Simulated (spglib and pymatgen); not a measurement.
# Ba₂Ge₂Se₅ structure problem

An unreduced description of a crystal follows.

```
Ba2Ge2Se5
1.0
  -12.79025     9.24799     0.00000
   12.79025     0.00000     9.31697
   12.79025    -9.24799    -9.31697
Ba Ge Se
8 8 20
Cartesian
 13.49602  -0.99360   1.79827
 -3.83835   3.63039  -0.49333
 15.34702  -5.61760  -2.86022
  8.95190  -1.07388  -0.49333
  7.10089   3.55012   4.16515
  2.55677  -1.07388  -2.86022
 -5.68936   8.25439   4.16515
  0.70577   3.55012   1.79827
  5.29747  -3.34574  -8.43298
 -1.09766   5.90225   5.07943
  9.98676   1.27826   2.35253
  3.59163   1.27826   3.61088
 -6.72422   5.90225  -2.30595
  4.36020   1.27826   0.42094
 12.46116  -3.34574  -1.04760
 10.75532   1.27826   5.54248
  2.06447   1.27826  -0.43930
  4.75797  -3.34574  -4.23419
 10.47317  -0.61027   3.69418
  1.19806   5.90225   4.21919
 14.73872  -3.34574  -0.42225
 -0.81551   7.79078   6.92773
  8.34359  -3.34574  -2.93131
 11.15310  -3.34574   0.88064
  7.70920   1.27826   1.72718
  4.07804   3.16679   2.26924
  1.31407   1.27826  -5.08073
 -5.19706   5.90225   1.74423
 11.29481  -7.96973  -8.89268
  5.57962  -1.45721  -0.96431
 10.47317  -6.08120  -5.62279
 17.68994  -7.96973  -3.77784
  8.45960   1.27826   6.40271
 -8.71221   8.63772   2.26924
 11.97474  -5.23427  -2.38924
 18.36987  -5.23427  -0.96431
```

Q: Reduce this cell to its standard setting and name the space group.

A: Orthorhombic, point group mmm, Pearson symbol oP36; the primitive cell holds 36 atoms. Sites, in one of the equivalent choices of origin:

Space group Pnma (No. 62); a = 12.7903 Å, b = 9.2480 Å, c = 9.3170 Å, α = β = γ = 90.00°

| atom | site | symmetry | x | y | z |
|---|---|---|---|---|---|
| Ba | 8d | 1 | 0.1776 | 0.0043 | 0.8770 |
| Ge | 4c | .m. | 0.4634 | 0.2500 | 0.0249 |
| Ge | 4c | .m. | 0.0967 | 0.7500 | 0.1825 |
| Se | 4c | .m. | 0.2839 | 0.2500 | 0.1172 |
| Se | 4c | .m. | 0.0055 | 0.2500 | 0.0245 |
| Se | 4c | .m. | 0.2252 | 0.2500 | 0.6153 |
| Se | 8d | 1 | 0.0587 | 0.5458 | 0.3265 |

Coordinates from mp-18335 of the Materials Project (computed, not measured). (spglib and pymatgen; tolerance 0.01 Å.)
